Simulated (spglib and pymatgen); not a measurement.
# Na7In3Se8: one structure

Space group P-1 (No. 2); a = 6.7029 Å, b = 10.4515 Å, c = 13.5425 Å, α = 91.57°, β = 90.04°, γ = 90.23°

```json
[
 {"atom": "Na", "site": "2i", "symmetry": "1", "x": "0.7446", "y": "0.1285", "z": "0.4837"},
 {"atom": "Na", "site": "2i", "symmetry": "1", "x": "0.2800", "y": "0.1095", "z": "0.2739"},
 {"atom": "Na", "site": "2i", "symmetry": "1", "x": "0.7315", "y": "0.3862", "z": "0.2336"},
 {"atom": "Na", "site": "2i", "symmetry": "1", "x": "0.2541", "y": "0.3602", "z": "0.0200"},
 {"atom": "Na", "site": "2i", "symmetry": "1", "x": "0.4822", "y": "0.6231", "z": "0.3663"},
 {"atom": "Na", "site": "2i", "symmetry": "1", "x": "0.4780", "y": "0.8604", "z": "0.1243"},
 {"atom": "Na", "site": "2i", "symmetry": "1", "x": "0.1462", "y": "0.6265", "z": "0.1784"},
 {"atom": "In", "site": "2i", "symmetry": "1", "x": "0.1277", "y": "0.1563", "z": "0.6953"},
 {"atom": "In", "site": "2i", "symmetry": "1", "x": "0.1372", "y": "0.3824", "z": "0.4346"},
 {"atom": "In", "site": "2i", "symmetry": "1", "x": "0.8651", "y": "0.1118", "z": "0.0739"},
 {"atom": "Se", "site": "2i", "symmetry": "1", "x": "0.2583", "y": "0.1674", "z": "0.5091"},
 {"atom": "Se", "site": "2i", "symmetry": "1", "x": "0.7464", "y": "0.0750", "z": "0.2560"},
 {"atom": "Se", "site": "2i", "symmetry": "1", "x": "0.7460", "y": "0.3320", "z": "0.0229"},
 {"atom": "Se", "site": "2i", "symmetry": "1", "x": "0.2508", "y": "0.8419", "z": "0.3064"},
 {"atom": "Se", "site": "2i", "symmetry": "1", "x": "0.2507", "y": "0.0771", "z": "0.0477"},
 {"atom": "Se", "site": "2i", "symmetry": "1", "x": "0.2735", "y": "0.3378", "z": "0.8041"},
 {"atom": "Se", "site": "2i", "symmetry": "1", "x": "0.2496", "y": "0.5817", "z": "0.5471"},
 {"atom": "Se", "site": "2i", "symmetry": "1", "x": "0.2619", "y": "0.3863", "z": "0.2572"}
]
```

Question: With the formal charges Na +1, In +3, Se -2, give the electrostatic site potentials and the Ewald energy per formula unit.

Answer: Ewald energy -273.63 eV per Na7In3Se8 (-26402 kJ/mol). Potentials: Na (2i at 0.745, 0.129, 0.484) -9.21 V, Na (2i at 0.280, 0.110, 0.274) -9.73 V, Na (2i at 0.732, 0.386, 0.234) -11.02 V, Na (2i at 0.254, 0.360, 0.020) -12.02 V, Na (2i at 0.482, 0.623, 0.366) -8.92 V, Na (2i at 0.478, 0.860, 0.124) -9.40 V, Na (2i at 0.146, 0.626, 0.178) -10.07 V, In (2i at 0.128, 0.156, 0.695) -22.27 V, In (2i at 0.137, 0.382, 0.435) -21.30 V, In (2i at 0.865, 0.112, 0.074) -22.12 V, Se (2i at 0.258, 0.167, 0.509) 18.59 V, Se (2i at 0.746, 0.075, 0.256) 18.30 V, Se (2i at 0.746, 0.332, 0.023) 14.43 V, Se (2i at 0.251, 0.842, 0.306) 17.65 V, Se (2i at 0.251, 0.077, 0.048) 19.16 V, Se (2i at 0.274, 0.338, 0.804) 16.15 V, Se (2i at 0.250, 0.582, 0.547) 19.95 V, Se (2i at 0.262, 0.386, 0.257) 15.68 V (zero of potential: the cell average). This is the point-charge term alone, without repulsion, polarisation or covalency.

Coordinates from mp-541689 of the Materials Project (computed, not measured). Analysis: spglib and pymatgen, 0.01 Å.
